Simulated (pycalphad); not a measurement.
Computed with pycalphad from the COST 507 light-alloy database (1999), at 1 atm. No gas phase is included, though pure Ti would boil below 3577 °C. The database dates from 1999; later assessments differ in places, in temperatures and in the compounds included. Diffusion is slow at the low end, where real alloys seldom reach equilibrium.

**Question.** How does the equilibrium phase assembly of W-0.3949Ti (wt.%) change on cooling from 3577 °C to 277 °C?

**Answer.** 
```
T (°C)     phases above     phases below
------  ---------------  ---------------
3398.4           LIQUID  BCC_A2 + LIQUID
3336.1  BCC_A2 + LIQUID           BCC_A2
```
Changes were sought between steps of 75 K, so a narrower field can be missed.

BCC_A2 is bcc.
